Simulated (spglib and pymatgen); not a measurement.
Film: Sm(Ge2Rh3)2, P-6m2 (No. 187), a = b = 7.1565 Å, c = 3.8483 Å, α = β = 90.00°, γ = 120.00°.

Substrate: CaF2, Fm-3m (No. 225), a = b = c = 5.5160 Å, α = β = γ = 90.00°; face (111).

Question: How well do low-index faces of Sm(Ge2Rh3)2 match CaF2 (111)? Give a small common cell within about 3 % in length and 1 % in angle.

Answer: One answer among several that fit: lattice matching after Zur and McGill, cells up to 250 Å², about 3 % in length and 1 % in angle, strain as put on the film; geometry alone, chemistry at the interface ignored.

| film face | film meshes | substrate meshes | area (Å²) | side 1 (Å) | side 2 (Å) | angle (°) | strain 1 (%) | strain 2 (%) |
|---|---|---|---|---|---|---|---|---|
| (001) | 4 | 13 | 171.3 | 14.06 | 14.06 | 60.0 | -1.7 | -1.7 |
| (100) | 9 | 18 | 237.2 | 10.32 | 23.40 | 79.1 | -1.8 | -2.4 |
| (110) | 5 | 18 | 237.2 | 3.90 | 60.80 | 90.0 | +1.4 | -1.9 |
| (101) | none | – | – | – | – | – | – | – |

CaF2: The structure is the DFT-relaxed one (GGA, GGA+U or r2SCAN) of Materials Project entry mp-2741.

Structure: Materials Project mp-1103010, relaxed with DFT. (spglib and pymatgen; tolerance 0.01 Å.)
